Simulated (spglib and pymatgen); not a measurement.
The cell below is in an arbitrary setting: basis, origin, orientation and order of atoms are not standard.

```yaml
crystal:
  lattice:
    - [0.00000, 0.00000, 7.22100]
    - [4.33680, 0.00000, 7.22100]
    - [-2.16840, 3.75578, 0.00000]
  atoms:
    - { symbol: Mg, position: [0.50470, 0.41725, 0.49463] }
    - { symbol: Sb, position: [0.59992, 0.08392, 0.82796] }
    - { symbol: Sb, position: [0.40947, 0.75059, 0.16130] }
    - { symbol: Zn, position: [0.79082, 0.75059, 0.16130] }
    - { symbol: Zn, position: [0.21857, 0.08392, 0.82796] }
```

Q: What is the symmetry of this crystal? Give space group, standard cell and sites.

A: Trigonal, point group -3m, Pearson symbol hP5; the primitive cell holds 5 atoms. Sites, in one of the equivalent choices of origin:

Space group P-3m1 (No. 164); a = 4.3368 Å, b = 4.3368 Å, c = 7.2210 Å, α = 90.00°, β = 90.00°, γ = 120.00°

| atom | site | symmetry | x | y | z |
|---|---|---|---|---|---|
| Mg | 1a | -3m. | 0.0000 | 0.0000 | 0.0000 |
| Zn | 2d | 3m. | 0.6667 | 0.3333 | 0.3805 |
| Sb | 2d | 3m. | 0.3333 | 0.6667 | 0.2381 |

Coordinates from mp-1210585 of the Materials Project (computed, not measured). Worked out with spglib and pymatgen to 0.01 Å.
